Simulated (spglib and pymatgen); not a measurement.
Film: NiBi, P6₃/mmc (No. 194), a = b = 4.1179 Å, c = 5.2438 Å, α = β = 90.00°, γ = 120.00°.

Substrate: SrTiO3, Pm-3m (No. 221), a = b = c = 3.9127 Å, α = β = γ = 90.00°; face (110).

Find a small coincidence cell for low-index faces of NiBi on SrTiO3 (110), and its misfit.

One answer among several that fit: lattice matching after Zur and McGill, cells up to 250 Å², about 3 % in length and 1 % in angle, strain as put on the film; geometry alone, chemistry at the interface ignored.

```csv
film face,film meshes,substrate meshes,area (Å²),side 1 (Å),side 2 (Å),angle (°),strain 1 (%),strain 2 (%)
(001),none,–,–,–,–,–,–,–
(100),7,7,151.6,6.78,22.48,84.2,+1.6,-1.3
(110),none,–,–,–,–,–,–,–
(101),9,11,238.2,6.78,35.21,86.3,+1.6,-0.2
```

SrTiO3: Coordinates from mp-5229 of the Materials Project (computed, not measured).

Structure: Materials Project mp-999318, relaxed with DFT. (spglib and pymatgen; tolerance 0.01 Å.)
